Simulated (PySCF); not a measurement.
Gas-phase reaction: 2 WF6 + 2 NH2 = 2 WF4NH + 2 HF + F2

Method: PySCF energies plus ideal-gas RRHO corrections (1 bar). † marks an energy on the PBE0/def2-TZVP geometry and frequencies. MP2 and CCSD(T) freeze the core. Open shells (unrestricted): NH2 (multiplicity 2); the rest are closed-shell singlets. W: scalar-relativistic def2 core potential, no spin-orbit coupling. WF4NH: computed as isolated molecules; such fragments, hydroxides, amides, oligomers or adducts are transient or little studied in the gas. MP2 isn't extrapolated to the basis-set limit. CCSD(T) isn't extrapolated to the basis-set limit. Warning, large T1 diagnostic: WF6 (CCSD(T)/def2-SVP†).

| level | ΔH°(298 K), kJ |
|---|---|
| BLYP/def2-TZVP† | … |
| CCSD(T)/def2-SVP† | … |
| HF/def2-TZVP† | … |
| MP2/def2-SVP† | 255 |
| MP2/def2-TZVPP† | 227 |
| PBE/def2-TZVP† | 330 |
| PBE0/def2-QZVP† | 346 |
| PBE0/def2-SVP† | 356 |
| LDA/def2-TZVP† | … |
| ωB97X-V/def2-TZVP† | 356 |

### Question
Some entries are withheld; supply them.

### Answer

- BLYP/def2-TZVP†, ΔH°(298 K), kJ: 342
- CCSD(T)/def2-SVP†, ΔH°(298 K), kJ: 299
- HF/def2-TZVP†, ΔH°(298 K), kJ: 498
- LDA/def2-TZVP†, ΔH°(298 K), kJ: 325
